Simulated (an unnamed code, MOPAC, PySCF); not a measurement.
Complex: H2O (SMILES O) (first 3 atoms) with C3H8O (SMILES CC(C)O); geometry from B3LYP-D3(BJ)/def2-TZVP, rigid monomers moved along the line of their centres of mass till H3···O7 is 1.72 Å.
(charge 0, multiplicity 1):
```xyz
15

O     -0.50999    -0.24999     0.81977
H     -0.89635     0.48937     0.34104
H     -0.84043    -0.16947     1.73175
C      0.99461    -1.19391     3.73650
C      0.08642    -0.02156     4.07482
C      0.65704     1.31145     3.63080
O     -1.19262    -0.15813     3.41664
H      1.95698    -1.09060     4.24163
H      1.16691    -1.24083     2.66006
H      0.55153    -2.13987     4.05865
H     -0.09062     0.00494     5.15681
H     -0.03497     2.12059     3.86602
H      0.83627     1.30413     2.55440
H      1.60257     1.50528     4.13895
H     -1.58122    -1.00292     3.67055
```

Interaction energies are E(AB) − E(A) − E(B) at the monomers' geometry in the complex; basis-set methods are counterpoise corrected. Rows marked so take none.

Correlated levels freeze the cores. Rows in 3-21G, 6-311+G**, 6-31G*, STO-3G carry no dispersion term and start afresh at each structure (6-31G* with six Cartesian d functions). The state reached by AM1, PM6 isn't checked.

Programs: unnamed code; MOPAC for AM1, PM6 (differences of heats of formation); PySCF for 3-21G rows, 6-311+G** rows, 6-31G* rows, STO-3G rows, the dispersion terms. Values without a source in brackets are computed.

Other levels give for the interaction energy: PBE/def2-TZVPPD -20.2; B3LYP/def2-TZVPPD -16.1; B3LYP-D3(BJ)/def2-TZVPPD -25.1; wB97M-V/def2-TZVPPD -24.5; CCSD(T)/aug-cc-pVDZ -18.5 kJ/mol.

Common cheap choices:

```tsv
level	interaction energy (kJ/mol)
AM1	1.9
PM6	-22.5
HF/STO-3G (no counterpoise)	-24.2
HF/3-21G (no counterpoise)	-52.9
HF/6-31G*	-10.2
BP86/6-31G* (no counterpoise)	-33.6
B3LYP/6-31G*	-18.2
B3LYP/6-311+G** (no counterpoise)	-21.0
```
